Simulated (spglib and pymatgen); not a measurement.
# Sm₅Tl₃ structure problem

The cell below is in an arbitrary setting: basis, origin, orientation and order of atoms are not standard.

```
Sm5Tl3
1.0
   -1.00583    -3.83680     8.47353
    7.99911    -6.10972     7.34288
   11.56177    -0.93335     7.76888
Sm Tl
10 6
Direct
  0.92877   0.91379   0.36707
  0.36515   0.64284   0.83526
  0.09791   0.21284   0.70164
  0.75963   0.05112   0.03250
  0.36515   0.31198   0.33526
  0.75963   0.11474   0.53250
  0.92877   0.41379   0.86707
  0.49239   0.68474   0.39888
  0.49239   0.01560   0.89888
  0.09791   0.27646   0.20164
  0.25007   0.68184   0.27772
  0.92877   0.91379   0.86707
  0.60747   0.82444   0.45642
  0.92877   0.41379   0.36707
  0.60747   0.64574   0.95642
  0.25007   0.50314   0.77772
```

Problem. Determine the space group and list the independent atoms.

Solution. Tetragonal, point group 4/mmm, Pearson symbol tI32; the primitive cell holds 16 atoms. Sites, in one of the equivalent choices of origin:

Space group I4/mcm (No. 140); a = 12.4592 Å, b = 12.4592 Å, c = 6.2983 Å, α = 90.00°, β = 90.00°, γ = 90.00°

```csv
atom,site,symmetry,x,y,z
Sm,16k,m..,0.0846,0.2182,0.0000
Sm,4b,-42m,0.0000,0.5000,0.2500
Tl,8h,m.2m,0.3394,0.1606,0.0000
Tl,4a,422,0.0000,0.0000,0.2500
```

The structure is the DFT-relaxed one (GGA, GGA+U or r2SCAN) of Materials Project entry mp-1188446. (spglib and pymatgen; tolerance 0.01 Å.)
